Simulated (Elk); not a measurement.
A self-consistent single point of NiAl (P4mm, 2 atoms in the cell) with Elk.

Level of theory: Elk with LDA (PW92), all-electron FP-LAPW, Elk's shipped species files, default APW+lo basis.

The change in words: lattice scaled by 0.98; swidth: 0.00367493 Ha → 0.00183747 Ha; ngridk: 7 7 7 → 18 18 18. Reference geometry:
```yaml
crystal:
  lattice:
    - [2.88133, 0.00000, 0.00000]
    - [0.00000, 2.88133, 0.00000]
    - [0.00000, 0.00000, 2.88133]
  atoms:
    - { symbol: Al, position: [0.50000, 0.50000, 0.51735] }
    - { symbol: Ni, position: [0.00000, 0.00000, 0.00000] }
```

Reference input (self-consistent single point, DFT, LDA (PW92), all-electron FP-LAPW, Elk's shipped species files, default APW+lo basis): swidth = 0.00367493 Ha; ngridk = 7 7 7; rmtscf = 0.95; maxscl = 100. This run's input differs from it in these lines:

```diff
@@ -7,3 +7,3 @@
 swidth
-  0.00367493
+  0.00183747
 
@@ -13,5 +13,5 @@
 avec
-    5.4449245747    0.0000000000    0.0000000000
-    0.0000000000    5.4449245747    0.0000000000
-    0.0000000000    0.0000000000    5.4449245747
+    5.3360253273    0.0000000000    0.0000000000
+    0.0000000000    5.3360253273    0.0000000000
+    0.0000000000    0.0000000000    5.3360253273
 
@@ -30,3 +30,3 @@
 ngridk
-  7 7 7
+  18 18 18
```

The program printed (abridged):

```
│ Self-consistent loop started │
│ Loop number : 1 │
 total energy                :     -1769.96742805
│ Loop number : 2 │
 total energy                :     -1769.50378916
RMS change in Kohn-Sham potential (target) :   0.2442505204     (  0.1000000000E-05)
Absolute change in total energy (target)   :   0.4636388917     (  0.1000000000E-03)
│ Loop number : 3 │
 total energy                :     -1766.27193591
RMS change in Kohn-Sham potential (target) :   0.1483646733     (  0.1000000000E-05)
Absolute change in total energy (target)   :    3.347762971     (  0.1000000000E-03)
│ Loop number : 4 │
   [... lines left out ...]
Absolute change in total energy (target)   :   0.8189094438E-03 (  0.1000000000E-03)
│ Loop number : 13 │
 total energy                :     -1760.36568237
RMS change in Kohn-Sham potential (target) :   0.1560269514E-05 (  0.1000000000E-05)
Absolute change in total energy (target)   :   0.2680673151E-03 (  0.1000000000E-03)
│ Loop number : 14 │
 total energy                :     -1760.36571641
RMS change in Kohn-Sham potential (target) :   0.1366138320E-06 (  0.1000000000E-05)
Absolute change in total energy (target)   :   0.3297609464E-04 (  0.1000000000E-03)
Convergence targets achieved

│ Loop number : 15 │

Energies :
 Fermi                       :     0.343752127465
 total energy                :     -1760.36572380

Density of states at Fermi energy :    19.44834772
 (states/Hartree/unit cell)

Estimated indirect band gap :   0.9995235164E-03
 from k-point    342 to k-point    676
Estimated direct band gap   :   0.7185625616E-02
 at k-point    434

Charges :
 core                        :    16.00000000
 valence                     :    25.00000000
 interstitial                :    2.498823580
 muffin-tins (core leakage)
  species :    1 (Al)
   atom    1                 :    11.19112058     (  0.9093110965E-03)
  species :    2 (Ni)
   atom    1                 :    27.31005584     (  0.5727884310E-03)
 total in muffin-tins        :    38.50117642
 total calculated charge     :    40.98771482
 total charge                :    41.00000000
 error                       :   0.1228517831E-01

│ Self-consistent loop stopped │
```

The run converged in 15 iterations. The count includes the last loop, which Elk runs after its targets are met. Against the reference run the free energy falls by 4.0 meV/atom.

The starting cell has typed, rounded lattice constants, without a prior relaxation at this level. Its lattice was rescaled by up to half a per cent. One atom was moved a little off its site on purpose. For this run, on top of that: lattice scaled by 0.98. Spin polarisation is off. Values depend on the basis (sphere radii, cutoffs, local orbitals), which need not be converged. The log's line on a gap gives a spacing of levels on this mesh, which the program prints for metals too.

Cost on one core of a shared machine: roughly 2 min.
